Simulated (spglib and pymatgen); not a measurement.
```
LiNiO2
1.0
    4.99870     0.00000     0.00000
    2.43713     4.38387     0.00000
    0.88381     1.39233     4.78807
Li Ni O
3 3 6
Direct
  0.01610   0.98213   0.00700
  0.33319   0.33882   0.99888
  0.65628   0.67536   0.99536
  0.66568   0.16469   0.49932
  0.33200   0.83138   0.50020
  0.00018   0.50223   0.50023
  0.00865   0.21321   0.28195
  0.64383   0.92128   0.27570
  0.33641   0.59904   0.27170
  0.34820   0.07296   0.71750
  0.63925   0.44125   0.71797
  0.02023   0.75772   0.73406
```

Question: Give the reciprocal lattice vectors (with 2π) and the volume of the Brillouin zone.

Answer: rows in 1/Å:
```
 1.2570  -0.6988  -0.0288
 0.0000   1.4332  -0.4168
 0.0000   0.0000   1.3123
```

Zone volume 2.364 Å⁻³.

Question: How many irreducible k-points remain of a Γ-centred 10×10×10 mesh, with time reversal?

Answer: 504 of 1000.

The structure is the DFT-relaxed one (GGA, GGA+U or r2SCAN) of Materials Project entry mp-2348641. By spglib and pymatgen, symprec 0.01 Å.
